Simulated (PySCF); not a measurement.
Gas-phase reaction: CH3NH2 + 3 HCN → 4 NH + 4 CH

Energies from PySCF, thermal terms from the rigid-rotor harmonic-oscillator model, ideal gas at 1 bar. † marks an energy on the PBE0/def2-TZVP geometry and frequencies; other levels use their own. 6-31G* has spherical d functions here. Open shells (unrestricted): NH (multiplicity 3), CH (multiplicity 2, electronic degeneracy 4); the rest are closed-shell singlets. Spin-orbit splitting is ignored; it lowers the true energy and changes the entropy of CH. B3LYP is the form with VWN-RPA correlation. The harmonic model lacks anharmonicity and excited electronic states, which grow with temperature; levels with a mode under 35 cm⁻¹ are left out. Internal rotation in CH3NH2 is treated as a harmonic vibration of one conformer, which makes the entropy rough. Warning, spin contamination: CH (B3LYP/def2-TZVP†, BLYP/def2-TZVP†, PBE/def2-SVP, PBE/def2-TZVP†).

ΔH° and ΔS° at 298 K: B3LYP/6-31G* 3368 kJ, 613 J/K; B3LYP/def2-TZVP† 3360 kJ, 612 J/K; BLYP/def2-TZVP† 3410 kJ, 612 J/K; PBE/def2-SVP 3614 kJ, 612 J/K; PBE/def2-TZVP† 3552 kJ, 612 J/K.

### Question
With the heat capacities included, give log10 K (1 bar) at 500, 800, 1000, 1200, 1400 K from B3LYP/6-31G*, B3LYP/def2-TZVP†, BLYP/def2-TZVP†, PBE/def2-SVP, PBE/def2-TZVP†.

### Answer
| T (K) | B3LYP/6-31G* | B3LYP/def2-TZVP† | BLYP/def2-TZVP† | PBE/def2-SVP | PBE/def2-TZVP† |
|---|---|---|---|---|---|
| 500 | -319.5 | -318.7 | -323.9 | -345.2 | -338.7 |
| 800 | -186.9 | -186.4 | -189.7 | -203.0 | -198.9 |
| 1000 | -142.6 | -142.3 | -144.9 | -155.6 | -152.3 |
| 1200 | -113.1 | -112.9 | -115.0 | -124.0 | -121.2 |
| 1400 | -92.1 | -91.9 | -93.7 | -101.5 | -99.0 |
